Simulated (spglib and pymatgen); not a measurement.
This cell was written in a non-standard basis with a shifted origin.

```
LaSiPt3
1.0
   -1.06999     1.05730     5.24257
   -1.29555    -4.45216    -5.04071
    4.59787     2.21797     6.16528
La Pt Si
1 3 1
Cartesian
  1.40999  -0.17205   4.51841
 -0.51029  -1.65520  -0.41952
  0.76228  -2.39819   1.99774
 -1.00166  -4.03582  -3.70618
 -1.12638  -1.04642   2.59910
```

Task: Reduce this cell to its standard setting and name the space group.

Result: Tetragonal, point group 4mm, Pearson symbol tP5; the primitive cell holds 5 atoms. Sites, in one of the equivalent choices of origin:

Space group P4mm (No. 99); a = b = 4.1427 Å, c = 5.4541 Å, α = β = γ = 90.00°

| atom | site | symmetry | x | y | z |
|---|---|---|---|---|---|
| La | 1b | 4mm | 0.5000 | 0.5000 | 0.6952 |
| Si | 1a | 4mm | 0.0000 | 0.0000 | 0.9733 |
| Pt | 2c | 2mm. | 0.0000 | 0.5000 | 0.1953 |
| Pt | 1a | 4mm | 0.0000 | 0.0000 | 0.5491 |

Coordinates from mp-1206882 of the Materials Project (computed, not measured). (spglib and pymatgen; tolerance 0.01 Å.)
